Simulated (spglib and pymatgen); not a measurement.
Film: EuTa2O6, P4/mmm (No. 123), a = b = 3.9367 Å, c = 7.9659 Å, α = β = γ = 90.00°.

Substrate: ZnO, P6₃mc (No. 186), a = b = 3.2373 Å, c = 5.2221 Å, α = β = 90.00°, γ = 120.00°; face (100).

Question: How well do low-index faces of EuTa2O6 match ZnO (100)? Give a small common cell within about 3 % in length and 1 % in angle.

Answer: Several could match; the one computed here: lattice matching after Zur and McGill, cells up to 250 Å², about 3 % in length and 1 % in angle, strain as put on the film; geometry alone, chemistry at the interface ignored.

```tsv
film face	film meshes	substrate meshes	area (Å²)	side 1 (Å)	side 2 (Å)	angle (°)	strain 1 (%)	strain 2 (%)
(001)	11	10	169.1	12.29	14.26	74.7	-1.3	+0.5
(100)	none	–	–	–	–	–	–	–
(110)	none	–	–	–	–	–	–	–
(101)	none	–	–	–	–	–	–	–
```

ZnO: Structure: Materials Project mp-2133, relaxed with DFT.

Coordinates from mp-20092 of the Materials Project (computed, not measured). Worked out with spglib and pymatgen to 0.01 Å.
